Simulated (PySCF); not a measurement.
Computed with PBE0-D3(BJ)/def2-TZVP run with PySCF 2.14.0.

```python
import json, numpy as np
from pyscf import gto, dft
from fastk import lowrank_exchange
atoms = """
C     -0.987162    -0.180204    -0.060859
Si     0.634116     0.275856     0.079843
Br     2.313506    -1.093458    -0.244625
H     -1.765349     0.554232     0.115110
H     -1.307649    -1.180643    -0.320587
H      1.112537     1.624217     0.431117
"""
def scf(charge, spin, dm0=None):
    mol = gto.M(atom=atoms, basis='def2-tzvp', ecp={}, charge=charge, spin=spin, verbose=4, max_memory=3780)
    mf = dft.KS(mol, xc='pbe0').density_fit(auxbasis="def2-universal-jkfit")
    mf.disp = 'd3bj'
    mf.grids.level = 3
    mf.conv_tol = 1e-8
    mf.max_cycle = 60
    mf.kernel(dm0)
    if not mf.converged:
        mf = mf.newton().run(mf.mo_coeff, mf.mo_occ).undo_soscf()
    return mf
mf = scf(0, 0)
lowrank_exchange(mf)  # same exchange matrices as the stock routine, built faster for response steps
e, occ = np.ravel(mf.mo_energy), np.ravel(mf.mo_occ)
ev = 27.211386245988
occupied, empty = np.sort(e[occ > 0]) * ev, np.sort(e[occ == 0]) * ev
print("highest occupied levels (eV):", np.round(occupied[-6:], 3))
print("lowest empty levels (eV):", np.round(empty[:6], 3))
res = dict(converged=bool(mf.converged), energy=mf.e_tot, dispersion=float(mf.get_dispersion()) if mf.do_disp() else 0.0, nlc=bool(mf.do_nlc()), nao=mf.mol.nao, cycles=mf.cycles,
           occupied=occupied[-8:].tolist(), empty=empty[:8].tolist(), dipole=mf.dip_moment().tolist(), s2=float(mf.spin_square()[0]),
           mulliken=mf.mulliken_pop(verbose=3)[1].tolist(), meta_lowdin=mf.mulliken_meta(verbose=3)[1].tolist())
mf.grids = dft.gen_grid.Grids(mf.mol).set(level=1).build()  # coarser grid for the response steps
for singlet, n in ((True, 6), (False, 3)):
    td = mf.TDA(); td.singlet = singlet; td.nstates = n; td.conv_tol = 1e-4; td.kernel(); td.analyze(verbose=3)
    res["singlets" if singlet else "triplets"] = dict(e=(td.e * ev).tolist(), converged=np.ravel(td.converged).tolist(), f=td.oscillator_strength().tolist() if singlet else None)
json.dump(res, open("result.json", "w"))
```

Output (fastk is a local helper that only speeds up exchange builds; the second block of atomic charges is the meta-Löwdin one):

```
nuclear repulsion = 211.130514173878
number of shells = 52
number of NR pGTOs = 236
number of NR cGTOs = 134
basis = def2-tzvp
ecp = {}

******** <class 'pyscf.df.df_jk.DFRKS'> ********
method = DFRKS
initial guess = minao
damping factor = 0
level_shift factor = 0
DIIS = <class 'pyscf.scf.diis.CDIIS'>
diis_start_cycle = 1
diis_space = 8
diis_damp = 0
SCF conv_tol = 1e-08
SCF conv_tol_grad = None
SCF max_cycles = 60
direct_scf = False
XC library pyscf.dft.libxc version 7.1.2
    S. Lehtola, C. Steigemann, M. J. T. Oliveira, and M. A. L. Marques,  SoftwareX 7, 1–5 (2018)
XC functionals = pbe0
    C. Adamo and V. Barone,  J. Chem. Phys. 110, 6158 (1999)
    M. Ernzerhof and G. E. Scuseria,  J. Chem. Phys. 110, 5029 (1999)
radial grids:
    Treutler-Ahlrichs [JCP 102, 346 (1995); DOI:10.1063/1.469408] (M4) radial grids

becke partition: Becke, JCP 88, 2547 (1988); DOI:10.1063/1.454033
grids dens level: 3
symmetrized grids: False
small_rho_cutoff = 0
Initial guess from minao.
tot grids = 83152
******** <class 'pyscf.df.df.DF'> ********
auxbasis = def2-universal-jkfit
Calc dispersion correction with DFTD3.
Parameters: xc=pbe0, version=d3bj, atm=False
init E= -2902.20466532178
  HOMO = -0.271232551779384  LUMO = -0.0806138221132215  gap/eV = 5.18700
cycle= 1 E= -2903.03378009718  delta_E= -0.829  |g|= 0.548  |ddm|= 2.03
  HOMO = -0.193519172104022  LUMO = -0.0335032522817453  gap/eV = 4.35425
cycle= 2 E= -2902.83290253715  delta_E= 0.201  |g|= 0.911  |ddm|= 1.08
  HOMO = -0.250352176852193  LUMO = -0.0470070322591418  gap/eV = 5.53330
cycle= 3 E= -2903.10028003366  delta_E= -0.267  |g|= 0.124  |ddm|= 0.844
  HOMO = -0.242617256490998  LUMO = -0.0449685804331565  gap/eV = 5.37829
cycle= 4 E= -2903.10535471727  delta_E= -0.00507  |g|= 0.0144  |ddm|= 0.12
  HOMO = -0.244980109238153  LUMO = -0.0451004694165533  gap/eV = 5.43900
cycle= 5 E= -2903.10539131943  delta_E= -3.66e-05  |g|= 0.00759  |ddm|= 0.0177
  HOMO = -0.244454093683053  LUMO = -0.0442562062360672  gap/eV = 5.44766
cycle= 6 E= -2903.10540647641  delta_E= -1.52e-05  |g|= 0.00256  |ddm|= 0.00787
  HOMO = -0.244735043936242  LUMO = -0.0443585249244833  gap/eV = 5.45252
cycle= 7 E= -2903.10540843363  delta_E= -1.96e-06  |g|= 0.000443  |ddm|= 0.00231
  HOMO = -0.244752340719167  LUMO = -0.0443728996486392  gap/eV = 5.45260
cycle= 8 E= -2903.10540848516  delta_E= -5.15e-08  |g|= 0.000116  |ddm|= 0.000375
  HOMO = -0.244749242864266  LUMO = -0.0443701595474728  gap/eV = 5.45259
cycle= 9 E= -2903.10540848833  delta_E= -3.18e-09  |g|= 3.39e-05  |ddm|= 9.98e-05
  HOMO = -0.2447574371682  LUMO = -0.0443738494631809  gap/eV = 5.45272
Extra cycle  E= -2903.10540848778  delta_E= 5.56e-10  |g|= 5.45e-05  |ddm|= 6.56e-05
converged SCF energy = -2903.10540848778
highest occupied levels (eV): [-12.079 -10.688 -10.568  -9.448  -8.898  -6.66 ]
lowest empty levels (eV): [-1.207 -0.435  1.086  1.807  2.786  3.459]
Calc dispersion correction with DFTD3.
Parameters: xc=pbe0, version=d3bj, atm=False
Dipole moment(X, Y, Z, Debye):  0.15234,  0.74032,  0.19174
 ** Mulliken atomic charges  **
charge of    0C =     -0.47403
charge of    1Si =      0.31378
charge of    2Br =     -0.17585
charge of    3H =      0.15445
charge of    4H =      0.15581
charge of    5H =      0.02583
 ** Mulliken atomic charges  **
charge of    0C =     -0.64027
charge of    1Si =      0.59995
charge of    2Br =     -0.21177
charge of    3H =      0.15580
charge of    4H =      0.15384
charge of    5H =     -0.05755
tot grids = 26344

******** <class 'pyscf.tdscf.rks.TDA'> for <class 'pyscf.df.df_jk.DFRKS'> ********
nstates = 6 singlet
deg_eia_thresh = 1.000e-03
wfnsym = None
conv_tol = 0.0001
eigh lindep = 1e-12
eigh level_shift = 0
eigh max_cycle = 100

Excitation energies (eV)
[4.89736773 5.46847667 6.24788033 6.32663068 6.91895624 7.05122643]

** Singlet excitation energies and oscillator strengths **
Excited State   1:      4.89737 eV    253.16 nm  f=0.0113
Excited State   2:      5.46848 eV    226.73 nm  f=0.3061
Excited State   3:      6.24788 eV    198.44 nm  f=0.0043
Excited State   4:      6.32663 eV    195.97 nm  f=0.0350
Excited State   5:      6.91896 eV    179.19 nm  f=0.0066
Excited State   6:      7.05123 eV    175.83 nm  f=0.0391

******** <class 'pyscf.tdscf.rks.TDA'> for <class 'pyscf.df.df_jk.DFRKS'> ********
nstates = 3 triplet
deg_eia_thresh = 1.000e-03
wfnsym = None
conv_tol = 0.0001
eigh lindep = 1e-12
eigh level_shift = 0
eigh max_cycle = 100

Excitation energies (eV)
[2.77253064 4.20345158 5.74527942]

** Triplet excitation energies and oscillator strengths **
Excited State   1:      2.77253 eV    447.19 nm  f=0.0000
Excited State   2:      4.20345 eV    294.96 nm  f=0.0000
Excited State   3:      5.74528 eV    215.80 nm  f=0.0000
```

Cost: very roughly 60 core-seconds.
